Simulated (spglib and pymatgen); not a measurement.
Simulated powder pattern, Co Kα, λ = 1.79026 Å (kinematic, ideal powder, no thermal factors, no anomalous dispersion; the 14 strongest lines at most, above 1 %, up to 2θ = 90°):

```csv
2θ (°),I/Imax (%)
30.47,19
32.06,21
39.14,19
40.13,11
42.06,62
42.70,35
47.45,100
49.08,36
57.96,13
62.35,18
67.05,19
78.52,13
83.16,17
85.43,19
```

Question: Pick the candidate that matches the pattern.
A. ZrSi2, Cmcm (No. 63), a = 3.6835 Å, b = 14.8711 Å, c = 3.6732 Å, α = β = γ = 90.00°
B. ZrS2, P-3m1 (No. 164), a = b = 3.6914 Å, c = 6.0411 Å, α = β = 90.00°, γ = 120.00°
C. ZrIr, Cmcm (No. 63), a = 3.4586 Å, b = 19.6680 Å, c = 4.3106 Å, α = β = γ = 90.00°
D. ZrIr3, Pm-3m (No. 221), a = b = c = 3.9597 Å, α = β = γ = 90.00°

Answer: C, ZrIr, Cmcm (No. 63), a = 3.4586 Å, b = 19.6680 Å, c = 4.3106 Å, α = β = γ = 90.00°

Other candidates: ZrIr3, DFT-relaxed, Materials Project mp-1438; ZrS2, DFT-relaxed, Materials Project mp-1186; ZrSi2, DFT-relaxed, Materials Project mp-1515.

Structure: Materials Project mp-568992, relaxed with DFT. (spglib and pymatgen; tolerance 0.01 Å.)
